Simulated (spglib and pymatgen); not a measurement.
```cif
data_F3MgRb
_chemical_formula_sum 'Rb1 Mg1 F3'
_space_group_name_H-M_alt 'Pm-3m'
_space_group_IT_number 221
_space_group_name_Hall '-P 4 2 3'
_cell_length_a 4.05693
_cell_length_b 4.05693
_cell_length_c 4.05693
_cell_angle_alpha 90.000
_cell_angle_beta 90.000
_cell_angle_gamma 90.000
loop_
_atom_site_label
_atom_site_type_symbol
_atom_site_symmetry_multiplicity
_atom_site_Wyckoff_symbol
_atom_site_fract_x
_atom_site_fract_y
_atom_site_fract_z
_atom_site_occupancy
Rb1 Rb 1 a 0.00000 0.00000 0.00000 1
Mg1 Mg 1 b 0.50000 0.50000 0.50000 1
F1 F 3 c 0.00000 0.50000 0.50000 1
```

Q: Compute the powder pattern for Co Kα radiation (λ = 1.79026 Å).

A: Simulated powder pattern, Co Kα, λ = 1.79026 Å (kinematic, ideal powder, no thermal factors, no anomalous dispersion; the 30 strongest lines at most, above 1 %, up to 2θ = 90°):

```csv
2θ (°),d (Å),I/Imax (%),hkl
25.49,4.057,23,(100)
36.36,2.869,100,(110)
44.94,2.342,62,(111)
52.37,2.028,59,(200)
59.12,1.814,11,(210)
65.43,1.656,38,(211)
77.23,1.434,34,(220)
82.89,1.352,6.0,(221)+(300)
88.49,1.283,19,(310)
```

Coordinates from mp-8402 of the Materials Project (computed, not measured). (spglib and pymatgen; tolerance 0.01 Å.)
